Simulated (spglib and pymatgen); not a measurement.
Simulated powder pattern, Cu Kα1, λ = 1.54056 Å (kinematic, ideal powder, no thermal factors, no anomalous dispersion; the 14 strongest lines at most, above 1 %, up to 2θ = 90°):

```json
[
 {"2θ (°)": "30.07", "I/Imax (%)": "98"},
 {"2θ (°)": "30.08", "I/Imax (%)": "100"},
 {"2θ (°)": "34.80", "I/Imax (%)": "49"},
 {"2θ (°)": "35.00", "I/Imax (%)": "22"},
 {"2θ (°)": "50.02", "I/Imax (%)": "16"},
 {"2θ (°)": "50.05", "I/Imax (%)": "14"},
 {"2θ (°)": "50.18", "I/Imax (%)": "58"},
 {"2θ (°)": "59.48", "I/Imax (%)": "30"},
 {"2θ (°)": "59.50", "I/Imax (%)": "26"},
 {"2θ (°)": "59.75", "I/Imax (%)": "13"},
 {"2θ (°)": "59.76", "I/Imax (%)": "12"},
 {"2θ (°)": "62.50", "I/Imax (%)": "9.9"},
 {"2θ (°)": "81.59", "I/Imax (%)": "10"},
 {"2θ (°)": "81.61", "I/Imax (%)": "9.5"}
]
```

Task: Pick the candidate that matches the pattern.
A) SbHO3, Fdd2 (No. 43), a = 9.9260 Å, b = 10.6229 Å, c = 10.6054 Å, α = β = γ = 90.00°
B) Lu3SbO7, C222₁ (No. 20), a = 7.2844 Å, b = 10.2468 Å, c = 7.2881 Å, α = β = γ = 90.00°
C) SbAsO3, P2₁/c (No. 14), a = 4.5824 Å, b = 13.1808 Å, c = 6.8043 Å, α = γ = 90.00°, β = 126.87°
D) KSbO3, Fd-3m, origin choice 1 (No. 227), a = b = c = 10.6287 Å, α = β = γ = 90.00°

Result: B, Lu3SbO7, C222₁ (No. 20), a = 7.2844 Å, b = 10.2468 Å, c = 7.2881 Å, α = β = γ = 90.00°

Other candidates: SbHO3, DFT-relaxed, Materials Project mp-626218; KSbO3, DFT-relaxed, Materials Project mp-16293; SbAsO3, DFT-relaxed, Materials Project mp-28109.

Structure: Materials Project mp-1210508, relaxed with DFT. (spglib and pymatgen; tolerance 0.01 Å.)
